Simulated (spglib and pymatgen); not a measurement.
```yaml
crystal:
  lattice:
    - [-2.66837, 2.66837, 3.87829]
    - [2.66837, -2.66837, 3.87829]
    - [2.66837, 2.66837, -3.87829]
  atoms:
    - { symbol: Sr, position: [0.74937, 0.24937, 0.50000] }
    - { symbol: Sr, position: [0.24937, 0.74937, 0.50000] }
    - { symbol: H, position: [0.77278, 0.21576, 0.00000] }
    - { symbol: H, position: [0.21576, 0.21576, 0.44298] }
    - { symbol: H, position: [0.21576, 0.77278, 0.00000] }
    - { symbol: H, position: [0.77278, 0.77278, 0.55702] }
    - { symbol: H, position: [0.23950, 0.23950, 0.00000] }
    - { symbol: Rh, position: [0.00769, 0.00769, 0.00000] }
```

Task: Give it as an XYZ file.

Result: 
```xyz
8
Lattice="-2.6684 2.6684 3.8783 2.6684 -2.6684 3.8783 2.6684 2.6684 -3.8783" Properties=species:S:1:pos:R:3 pbc="T T T"
Sr     0.0000     2.6684     1.9343
Sr     2.6684     0.0000     1.9343
H     -1.4863     1.4863     3.8338
H      1.1820     1.1820    -0.0444
H      1.4863    -1.4863     3.8338
H      1.4863     1.4863     3.8338
H      0.0000     0.0000     1.8577
Rh     0.0000     0.0000     0.0596
```

Structure: Materials Project mp-35152, relaxed with DFT. (spglib and pymatgen; tolerance 0.01 Å.)
